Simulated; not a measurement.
## Functionals side by side, with their cost (level): Na₃CuO₂ (R-3c, 12 atoms in the cell)

Cell: a = 5.9516 Å, b = 5.9516 Å, c = 5.9516 Å, α = 68.07°, β = 68.07°, γ = 68.07°.

Program: an electronic-structure code, default PAW files made with PBE; each row names its functional.

Base settings: basis.ecutwfc = 420 eV; kpoints.mp_grid.grid = 3 3 3; hamiltonian.xc = hse06; hamiltonian.pseudopotentials = {kind: paw} (the program's default PAW files); scf.occupations.method = fixed.

Differences are taken from HSE06, a reference of convenience: it is no measurement, and no ranking of the functionals follows.

Core times come from one kind of shared machine and are given to one figure; runs under 30 s give none.

The starting cell comes from a database of computed structures (which also holds hypothetical and non-ambient phases and stackings), without a prior relaxation at this level. Its lattice was rescaled by a random factor within 2.5 % of one. The program's pressure includes its estimate of the finite-basis (Pulay) stress.

| level | gap on the mesh less reference (eV) | pressure less reference (GPa) | largest difference in the force on any atom (eV/Å) | core time / reference (rough) |
|---|---|---|---|---|
| PBEsol | -1.739 | -0.31 | 0.108 | – |
| PBE0 | 0.747 | -0.04 | 0.003 | 1 |
| HSE06 | 0.000 | 0.00 | 0.000 | 1 |

Keys are those of the program.
